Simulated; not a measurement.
Worked example: self-consistent single point of Hf (P-3m1, 2 atoms in the cell) in the unnamed code.

Method: PBE, PAW files (plane waves; the unnamed code).

```
Hf
1.0
    1.60298    -2.77643     0.00000
    1.60298     2.77643     0.00000
    0.00000     0.00000     5.07525
Hf
2
Direct
  0.33333   0.66667   0.25985
  0.66667   0.33333   0.75000
```

Reference input (self-consistent single point, DFT, PBE, plane waves, PAW files): basis.ecutwfc = 420 eV; kpoints.mp_grid.grid = 12 12 7; hamiltonian.xc = pbe; hamiltonian.pseudopotentials = {kind: paw} (the program's default PAW files); scf.occupations.method = fermi_dirac; scf.occupations.width = 0.1 eV. This run's input differs from it in these lines:

Input for the unnamed code:
```diff
@@ -12,3 +12,3 @@
   mp_grid:
-    grid: [12, 12, 7]
+    grid: [16, 16, 9]
 hamiltonian:
@@ -21,3 +21,3 @@
     method: fermi_dirac
-    width: 0.1
+    width: 0.3
 output:
```

Output, abridged:

```
SCF iter   1: F=—  HF=-31444.918067 eV  |F-HF|=—  |Δ(HF+E_count)|=         —  Δρ=3.40e-2  dr2=6.59e-1  ethr=3.10e-3  ⟨swp⟩=4.7  Hψ=26912  notcnv=0
all-band conjugate gradients solve this SCF's bands
preconditioner: auto → Kerker (q_TF=auto, 2.793 Å⁻¹)
SCF iter   2: F=—  HF=-31444.793743 eV  |F-HF|=—  |Δ(HF+E_count)|=   1.24e-1  Δρ=2.17e-2  dr2=2.68e-1  ethr=1.27e-3  ⟨swp⟩=2.0  Hψ=13892  notcnv=0
   [... lines left out ...]
SCF iter   5: F=—  HF=-31444.708483 eV  |F-HF|=—  |Δ(HF+E_count)|=   1.22e-3  Δρ=8.20e-4  dr2=3.38e-4  ethr=4.47e-6  ⟨swp⟩=2.7  Hψ=14078  notcnv=0
SCF iter   6: F=—  HF=-31444.708699 eV  |F-HF|=—  |Δ(HF+E_count)|=   2.16e-4  Δρ=1.63e-4  dr2=9.45e-6  ethr=6.49e-7  ⟨swp⟩=2.1  Hψ=14173  notcnv=0
SCF iter   7: F=—  HF=-31444.708714 eV  |F-HF|=—  |Δ(HF+E_count)|=   1.45e-5  Δρ=4.15e-5  dr2=7.34e-7  ethr=1.82e-8  ⟨swp⟩=2.8  Hψ=15098  notcnv=0
SCF iter   8: F=-31444.708714 eV  HF=-31444.708714 eV  |F-HF|=7.04e-9  |Δ(HF+E_count)|=   8.47e-8  Δρ=8.25e-6  dr2=3.08e-8  ethr=1.92e-10  ⟨swp⟩=10.0  Hψ=46897  notcnv=0
SCF 1 converged in 8 iterations: F = -31444.708714 eV  dr2 = 3.08e-8
Free energy (F): -31444.708714 eV
Internal energy: -31444.037947 eV  (E = F + TS)
E sigma→0 (E₀):  -31444.373330 eV
Entropy (-TS):   -0.670767 eV (-335.384 meV/atom)
Fermi energy:    17.883401 eV
--- Forces (eV/Å), atoms counted from 1 ---
  atom   1  Hf    -0.00000000    -0.00000000    -0.23571354
  atom   2  Hf     0.00000000     0.00000000     0.23571354
--- Stress (GPa, compression-positive) ---
        0.422357       0.000000       0.000000
        0.000000       0.422357      -0.000000
        0.000000       0.000000       2.073452
  P = ⅓ Tr σ = 0.9727 GPa (9.727 kbar)
  The stress holds the Pulay correction. Without it, at fixed plane waves, as pw.x and ABINIT print it: P = 0.9220 GPa
```

The run converged in 8 iterations. Against the reference run the free energy falls by 136 meV/atom, the pressure goes from -0.09 to 0.97 GPa and the largest force goes from 0.174 to 0.236 eV/Å.

The starting cell has typed, rounded lattice constants, without a prior relaxation at this level. Its lattice was rescaled by up to half a per cent. One atom was moved a little off its site on purpose. The unnamed code's pressure includes its estimate of the finite-basis (Pulay) stress.
